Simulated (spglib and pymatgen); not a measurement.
## Ca2Ga2SiH2O8: one structure

An unreduced description of a crystal follows.

```cif
data_H4Ca4Ga4O16Si2
_chemical_formula_sum 'Ca4 Ga4 H4 O16 Si2'
_space_group_name_H-M_alt 'P 1'
_space_group_IT_number 1
_cell_length_a 9.02035
_cell_length_b 7.82560
_cell_length_c 7.82561
_cell_angle_alpha 109.400
_cell_angle_beta 54.807
_cell_angle_gamma 125.193
loop_
_space_group_symop_operation_xyz
  'x, y, z'
loop_
_atom_site_label
_atom_site_type_symbol
_atom_site_fract_x
_atom_site_fract_y
_atom_site_fract_z
_atom_site_occupancy
Ca1 Ca 0.03439 0.46329 0.55270 1
Ca2 Ca 0.75469 0.74629 0.82630 1
Ca3 Ca 0.76079 0.47269 0.10930 1
Ca4 Ca 0.47169 0.18969 0.83570 1
Ga1 Ga 0.25399 0.72139 0.08840 1
Ga2 Ga 0.51019 0.72539 0.57760 1
Ga3 Ga 0.25799 0.21459 0.57360 1
Ga4 Ga 0.99939 0.21059 0.08440 1
H1 H 0.41789 0.48009 0.19530 1
H2 H 0.72859 0.10369 0.84310 1
H3 H 0.77009 0.45589 0.46670 1
H4 H 0.10499 0.83229 0.81890 1
O1 O 0.98669 0.69489 0.82690 1
O2 O 0.19289 0.92729 0.12110 1
O3 O 0.31619 0.46989 0.53190 1
O4 O 0.75099 0.46389 0.60410 1
O5 O 0.75569 0.24109 0.83510 1
O6 O 0.73159 0.00359 0.12000 1
O7 O 0.01519 0.46609 0.13010 1
O8 O 0.02779 0.17789 0.29030 1
O9 O 0.49019 0.17899 0.36660 1
O10 O 0.48499 0.93239 0.54200 1
O11 O 0.52819 0.47209 0.05790 1
O12 O 0.02369 0.00869 0.54090 1
O13 O 0.31479 0.75699 0.29540 1
O14 O 0.19649 0.16889 0.82910 1
O15 O 0.49369 0.76709 0.83290 1
O16 O 0.77719 0.75809 0.37170 1
Si1 Si 0.00539 0.96799 0.33100 1
Si2 Si 0.50539 0.96799 0.33100 1
```

Question: Reduce this cell to its standard setting and name the space group.

Answer: Tetragonal, point group -4, Pearson symbol tI60; the primitive cell holds 30 atoms. Sites, in one of the equivalent choices of origin:

Space group I-4 (No. 82); a = 9.044 Å, b = 9.044 Å, c = 9.020 Å, α = 90.00°, β = 90.00°, γ = 90.00°

```tsv
atom	site	symmetry	x	y	z
Ca	8g	1	0.1415	0.1368	0.1422
Ga	8g	1	0.2446	0.4980	0.0006
Si	2d	-4..	0.5000	0.0000	0.2500
Si	2c	-4..	0.0000	0.5000	0.2500
H	8g	1	0.3118	0.3239	0.3386
O	8g	1	0.1486	0.1505	0.4103
O	8g	1	0.4154	0.1253	0.1471
O	8g	1	0.1155	0.1114	0.8842
O	8g	1	0.1233	0.4123	0.1471
```

Structure: Materials Project mp-760729, relaxed with DFT. (spglib and pymatgen; tolerance 0.01 Å.)
